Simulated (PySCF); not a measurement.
Heteroatom series: benzo-fused heterole. Gas-phase values, no solvent. Strings in code marks are SMILES.

Method: ωB97X-D3(BJ)/def2-TZVP // PBE0-D3(BJ)/def2-SVP (PySCF). All candidates: neutral, multiplicity 1. 

The HOMO–LUMO gap is 9.28 eV. The dipole moment is 0.35 D. The HOMO is -8.51 eV.

**Question.** Name which member has these values.
A) `c1ccc2[se]ccc2c1`
B) `C=C1C=Cc2ccccc21`
C) `Cn1ccc2ccccc21`
D) `C[Si]1(C)C=Cc2ccccc21`

**Answer.** D, `C[Si]1(C)C=Cc2ccccc21`. The others give `Cn1ccc2ccccc21`: 9.50 eV, 2.38 D, -7.92 eV; `c1ccc2[se]ccc2c1`: 9.32 eV, 0.62 D, -8.30 eV; `C=C1C=Cc2ccccc21`: 8.55 eV, 0.45 D, -8.42 eV
